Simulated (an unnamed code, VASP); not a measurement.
## TiSO in two plane-wave programs

Wanted: the spread between two codes on one cell, functional and k mesh. Of the first pair: The structure shown is the start of the unnamed-code relaxation below; VASP solves that cell, so the two are compared at the walk's first step.

Program: the unnamed code. Level of theory: plane waves, with VASP 6.6.1 beside it; LDA. Results are calculated unless marked as measured.

### 1. The structure

The cell holds 3 atoms: 1 Ti, 1 S and 1 O. Its edges and angles: a = 3.088 Å, b = 3.088 Å, c = 28.955 Å, α = 90.0°, β = 90.0°, γ = 120.0°. As first built, before any earlier steps moved the atoms or strained the cell (in the runner's words): the S of the upper face replaced by O in a single layer of TiS2. Vacuum lies along c. The height across the vacuum is the one that the program set for its solve, not the one typed.

### 2. The unnamed code: relaxation, LDA

The unnamed code runs on its default PAW (the set named soft_2) files.

The two programs are compared at the cell with which this relaxation starts, whose forces are those of its first step.

input.yaml

```yaml
crystal:
  lattice:
    - [3.08832108, 0.0, 0.0]
    - [-1.54416054, 2.67456451, 0.0]
    - [0.0, 0.0, 18.8475]
  atoms:
    - { symbol: Ti, position: [0.0, 0.0, 0.5] }
    - { symbol: S, position: [0.33333333, 0.66666667, 0.43162562] }
    - { symbol: O, position: [0.66666667, 0.33333333, 0.56837438] }
  periodic: [true, true, false]
kpoints:
  mp_grid: { grid: [8, 8, 1] }
scf:
  occupations: { method: fermi_dirac, width: 0.05 }
hamiltonian:
  xc: lda
output:
  forces: true
  stress: true
  write_density: true
  write_potential: true
  elf: true
  volumetric_format: npy
relax:
  f_tol: 0.02
  max_steps: 50
  cell: {}
```

Command:

```sh
$ dft run input.yaml --threads 1 --pin off --max-ram 4096MiB --backend cpu --events-out ev --progress --plain --runs-dir out
```

Numbers of over 12 decimals in the logs are rounded to 6 here.

The program printed:

```text
Warning: crystal.periodic: the lattice vector that does not repeat stood 0.000° off the slab's normal, 18.848 Å along it as the deck builds it. The run solves the slab on a vector along the normal, 28.955 Å long, with every atom where it was (on the deck's vector they left 16.27 Å outside them, and the widest stretch free of ions among them is 1.29 Å). A fractional position that the run reports is one of the run's ce [...]
crystal.periodic: the lattice vector that does not repeat stood 0.000° off the slab's normal, 18.848 Å along it as the deck builds it. The run solves the slab on a vector along the normal, 28.955 Å long, with every atom where it was (on the deck's vector they left 16.27 Å outside them, and the widest stretch free of ions among them is 1.29 Å). A fractional position that the run reports is one of the run's cell, which [...]
Engine: dft, aarch64-unknown-linux-gnu
Pseudopotentials: kind: paw
Pseudopotential: Ti, paw, valence charge 12, recommended cutoff 420 eV (normal), Ti.paw
Pseudopotential: S, paw, valence charge 6, recommended cutoff 420 eV (normal), S.paw
Pseudopotential: O, paw, valence charge 6, recommended cutoff 420 eV (normal), O.paw
Functional definition: SPW92
  exchange = slater_x
  correlation = pw_c
Crystal: 3 atoms, lattice volume = 239.164 Å³
Basis set: ecut = 420 eV, 4633 PW (Γ)
Bands: 16, of which v1, the nominal top of the filled ones, is band 12 counted from 1 (11 counted from 0)
Symmetry: 6 space group operations
Space group: P3m1 (ITA 156), of the structure as read, at distance tolerance 6.2e-5 Å
k-points: 10 of 64 (time reversal used)
Non-local potential: Ti, projectors of the file, l = 0: 3, l = 1: 2, l = 2: 3, l = 3: 1
Non-local potential: S, projectors of the file, l = 0: 2, l = 1: 2, l = 2: 2
Non-local potential: O, projectors of the file, l = 0: 2, l = 1: 2, l = 2: 1
PAW form: soft (Blöchl's): semilocal exchange-correlation on the pseudo side does not see the compensation charge
PAW frozen core: Ti, regenerated for the run's functional, and the local potential with it (the file was generated under x = pbe(κ = 0.804, μ = 0.219515), c = pbe(β = 0.066725))
PAW frozen core: S, regenerated for the run's functional, and the local potential with it (the file was generated under x = pbe(κ = 0.804, μ = 0.219515), c = pbe(β = 0.066725))
PAW frozen core: O, regenerated for the run's functional, and the local potential with it (the file was generated under x = pbe(κ = 0.804, μ = 0.219515), c = pbe(β = 0.066725))
PAW one-centre angular grid: Ti, 590 points (default); XC on 64 Gauss nodes
PAW one-centre angular grid: S, 110 points (default); XC on 64 Gauss nodes
PAW one-centre angular grid: O, 110 points (default); XC on 64 Gauss nodes
Initial density: superposition of atomic densities (neutral atoms: chi_scale 0, normalization atom), corrected by the library's trained network
[...]
SCF iter   4: F=—  HF=-3878.932990 eV  |F-HF|=—  |Δ(HF+E_count)|=   2.45e-5  Δρ=2.06e-5  dr2=4.66e-6  ethr=9.79e-8  ⟨swp⟩=3.1  Hψ=301  notcnv=0
SCF iter   5: F=-3878.932991 eV  HF=-3878.932990 eV  |F-HF|=2.03e-7  |Δ(HF+E_count)|=   3.00e-7  Δρ=6.59e-6  dr2=1.12e-7  ethr=1.25e-9  ⟨swp⟩=13.6  Hψ=1712  notcnv=0
SCF 5 converged in 5 iterations: F = -3878.932991 eV  dr2 = 1.12e-7
relax step   5: F+E_penalty+E_count = -3878.93299058 eV  Δ(F+E_penalty+E_count) = -7.095e-4 eV  max|allowed force component| = 3.120e-2 eV/Å  Δτ_max = 0.0092 Å  P = +0.022 N/m  Ω = 242.087 Å³  energy of the carried Pulay correction = -1.398e-3 eV  fix = [c, alpha, beta]  reactions: c +0.000 N/m  (5 SCF iters, dr2 threshold 3.00e-7 eV, accepted)
[...]
relax step   6: F+E_penalty+E_count = -3878.93304323 eV  Δ(F+E_penalty+E_count) = -5.265e-5 eV  max|allowed force component| = 1.581e-3 eV/Å  Δτ_max = 0.0016 Å  P = -0.003 N/m  Ω = 242.049 Å³  energy of the carried Pulay correction = -1.380e-3 eV  fix = [c, alpha, beta]  reactions: c -0.000 N/m  (4 SCF iters, dr2 threshold 6.08e-8 eV, accepted)
[...]
relax step   7: F+E_penalty+E_count = -3878.93440289 eV  Δ(F+E_penalty+E_count) = -1.360e-3 eV  max|allowed force component| = 1.804e-3 eV/Å  Δτ_max = 0.0000 Å  P = +0.012 N/m  Ω = 242.049 Å³  fix = [c, alpha, beta]  reactions: c +0.000 N/m  stress off target by 1.22e-2 N/m on what of the cell is left free  SCF on the basis re-selected at this cell (its energy is not comparable with the rows above)  (7 SCF iters)
basis re-selected at this cell: Δ(F+E_penalty+E_count) = -1.360e-3 eV, ΔP = +0.015 N/m vs the last step (what re-selecting the basis moved, of the pressure what is left beyond the Pulay correction that the steps carried, after the strain that the cell walked since its last selection, with what the two solves' SCF thresholds leave and, on support functions, any second-order correction that the steps lacked; it is no m [...]
WARN: The output density's exchange-correlation potential varies sharply where the density is thin. Do not read a vacuum level from v_tot or v_xc, or from such a field of the output density. On a cell that repeats whose density bears no net charge and no dipole along the vacuum's axis use v_es (v_loc + v_h of the components); under efield.dipole_correction with no amplitude use v_es + v_field, which holds any externa [...]
SCF converged after 7 iterations
Free energy (F): -3878.934403 eV
Harris-Foulkes:  -3878.934403 eV  (|F-HF|=4.98e-10)
Internal energy: -3878.933316 eV  (E = F + TS)
E sigma→0 (E₀):  -3878.933859 eV
Entropy (-TS):   -0.001087 eV (-0.362 meV/atom)
Fermi energy:    -5.090180 eV
--- Per-component energies (eV) ---
  E_band       = -560.185221
  E_kinetic    = 555.898545
  E_local      = -39489.384150  (includes V_loc(G=0)·N_el)
  E_nonlocal   = 88.488062
  E_hartree    = 19400.450588
  E_xc         = -266.847993
  E_vxc        = -304.453087  (∫ρ·V_xc dr)
  E_paw        = -1713.478411  (= ΣΔE_a)
  E_vpaw       = -211.638797  (= ΣTr[D̂ρ^β])
  E_aug_tail   = 0.002634  (compensation charges beyond the density's cutoff)
  E_ewald      = 17545.361340
  E_core_change = 0.576069  (= ΣΔE_core)
  E_smearing   = -0.001087  (= −TS)
  E_closure    = -0.000000  (closes the sum)
  Σ components = -3878.934403   (vs F -3878.934403, Δ=0.00e0)
--- Forces (eV/Å), atoms counted from 1 ---
  atom   1  Ti     0.00000000     0.00000000    -0.00142311
  atom   2  S      0.00000000    -0.00000000     0.00158160
  atom   3  O     -0.00000000     0.00000000     0.00098279
  max |Σ_I F_I| component: 1.14e-3 eV/Å
--- 2D stress c σ (N/m, compression-positive) ---
        0.012185      -0.000000       0.000000
       -0.000000       0.012185       0.000000
        0.000000       0.000000       0.000000
  P = ½ c Tr σ = 0.0122 N/m
--- Band table (eV; the first three rows and the last of 10) ---
  k-point 0: bands = [... 8 lower, -11.2462, -8.1896, -5.2659, -5.2659, -4.7951, -4.7951, -3.8848, -1.4509]
  k-point 1: bands = [... 8 lower, -11.1311, -7.9489, -6.5367, -5.9528, -4.6893, -4.1634, -3.4993, -1.7376]
  k-point 2: bands = [... 8 lower, -10.7226, -8.6837, -7.3690, -6.5954, -4.7923, -3.7341, -3.4742, -2.0794]
  k-point 9: bands = [... 8 lower, -10.4841, -9.3035, -8.6286, -8.1246, -4.5414, -4.1503, -3.3762, -2.5156]
  the weakly bound empty levels are not read free of the cell's end (no_gap_told)
--- Relaxed structure (6 steps of the walk, 6 accepted, 1 SCFs on fresh bases) ---
  F+E_penalty+E_count = -3878.93440289 eV   max|allowed force component| = 1.804e-3 eV/Å   (the final SCF, on the basis selected at the relaxed cell)
  cell:  # Å, volume = 242.0485 Å³
    - [3.106891, 0, 0]
    - [-1.553446, 2.690647, 0]
    - [0, 0, 28.9547445082]
  atoms:
    - { symbol: Ti, position: [0, 0, 0.334740] }
    - { symbol: S, position: [0.333333, 0.666667, 0.280154] }
    - { symbol: O, position: [0.666667, 0.333333, 0.361500] }
```

Run time: 26 s. Hardware: 1 thread of Arm Neoverse V2, shared host; peak memory 0.39 GiB.

### 3. VASP: single point, LDA, start cell, pair 1

The same cell, functional (in two slightly different forms), mesh and smearing now go to VASP, with its own data sets.

Lines of VASP's logs that name or quote its potential files are left out.

INCAR

```
SYSTEM = TiSO
PREC = Accurate
ENCUT = 520
EDIFF = 1E-06
NELM = 120
ISMEAR = -1
SIGMA = 0.05
LREAL = .FALSE.
ALGO = Normal
GGA = CA
NBANDS = 18
LASPH = .TRUE.
LORBIT = 11
LWAVE = .FALSE.
LCHARG = .FALSE.
ISIF = 2
LDIPOL = .TRUE.
IDIPOL = 3
DIPOL = 0.5 0.5 0.325
LVHAR = .TRUE.
GGA_COMPAT = .FALSE.
EFERMI = MIDGAP
NELMDL = -8
```

POSCAR

```
TiSO
1.0
    3.0883210000      0.0000000000      0.0000000000
   -1.5441610000      2.6745650000      0.0000000000
    0.0000000000      0.0000000000     28.9547450000
Ti S O
1 1 1
Direct
    0.0000000000      0.0000000000      0.3254647900
    0.3333333790      0.6666665420      0.2809578879
    0.6666669448      0.3333334580      0.3699716920
```

KPOINTS

```
Automatic mesh
0
Gamma
8 8 1
0 0 0
```

Potentials, in the order of the species: Ti_sv, S and O (LDA family, release 64).

Command:

```sh
$ mpirun -np 1 vasp_std
```

The program printed:

```text
[banner, memory and clock lines left out]
running    1 mpi-ranks, on    1 nodes
 distrk:  each k-point on    1 cores,    1 groups
 distr:  one band on    1 cores,    1 groups

 POSCAR found type information on POSCAR TiS O
 POSCAR found :  3 types and       3 ions
 LDA part: xc-table for (Slater(with rela. corr.)+CA(PZ))
 , standard interpolation
 POSCAR, INCAR and KPOINTS ok, starting setup
 FFT: planning ... GRIDC
 FFT: planning ... GRID_SOFT
 FFT: planning ... GRID
 WAVECAR not read
 entering main loop
       N       E                     dE             d eps       ncg     rms          rms(c)
DAV:   1     0.198385045701E+03    0.19839E+03   -0.11032E+04   440   0.103E+03
DAV:   2     0.264236728626E+01   -0.19574E+03   -0.19073E+03   482   0.273E+02
DAV:   3    -0.274725889090E+02   -0.30115E+02   -0.29898E+02   568   0.104E+02
DAV:   4    -0.288845122780E+02   -0.14119E+01   -0.14079E+01   508   0.217E+01
DAV:   5    -0.289551941009E+02   -0.70682E-01   -0.70669E-01   540   0.402E+00
DAV:   6    -0.289558831246E+02   -0.68902E-03   -0.68896E-03   510   0.498E-01
DAV:   7    -0.289559053024E+02   -0.22178E-04   -0.22178E-04   548   0.674E-02
DAV:   8    -0.289559054640E+02   -0.16159E-06   -0.16147E-06   512   0.731E-03    0.184E+01
DAV:   9    -0.262700650469E+02    0.26858E+01   -0.50925E+01   534   0.631E+01    0.193E+01
DAV:  10    -0.250346460616E+02    0.12354E+01   -0.91494E+01   504   0.459E+01    0.912E+00
DAV:  11    -0.234078090181E+02    0.16268E+01   -0.65024E+00   536   0.227E+01    0.152E+00
DAV:  12    -0.234318465140E+02   -0.24037E-01   -0.44159E-01   454   0.493E+00    0.188E+00
DAV:  13    -0.234220391821E+02    0.98073E-02   -0.33620E-02   480   0.146E+00    0.127E+00
DAV:  14    -0.234090296867E+02    0.13009E-01   -0.92251E-02   468   0.184E+00    0.257E-01
[...]
DAV:  22    -0.234100151659E+02   -0.68134E-04   -0.17553E-05   410   0.173E-02    0.803E-03
DAV:  23    -0.234100303422E+02   -0.15176E-04   -0.15224E-05   376   0.200E-02    0.352E-03
DAV:  24    -0.234100580768E+02   -0.27735E-04   -0.18331E-06   398   0.676E-03    0.350E-03
DAV:  25    -0.234100664530E+02   -0.83762E-05   -0.85308E-07   354   0.638E-03    0.112E-03
DAV:  26    -0.234100725727E+02   -0.61197E-05   -0.69224E-07   340   0.405E-03    0.129E-03
DAV:  27    -0.234100752700E+02   -0.26973E-05   -0.26792E-07   328   0.268E-03    0.292E-04
DAV:  28    -0.234100770591E+02   -0.17891E-05   -0.50513E-08   320   0.104E-03    0.366E-04
DAV:  29    -0.234100777883E+02   -0.72920E-06   -0.45904E-08   298   0.926E-04
   1 F= -.23410078E+02 E0= -.23409861E+02  d E =-.434379E-03
```

Hardware: 1 MPI rank of Intel Xeon Platinum 8259CL at 2.50GHz (Skylake/Cascade Lake), shared host.

[end of part 1 of 2]

[Lines on the potential files, build, host, timing and source positions are cut from VASP's logs without a mark.]

[Logs are printed without paths, hosts, clocks, repeated set-up lines and the standing remarks that a program may print on its own settings, such as how far it seeks lower states.]

[Hosts, paths, dates, database ids (printed as entryN), source tags and the programs' standing remarks are cut or masked in the printed files.]

[VASP runs that did not converge can be left out without a line of their own.]
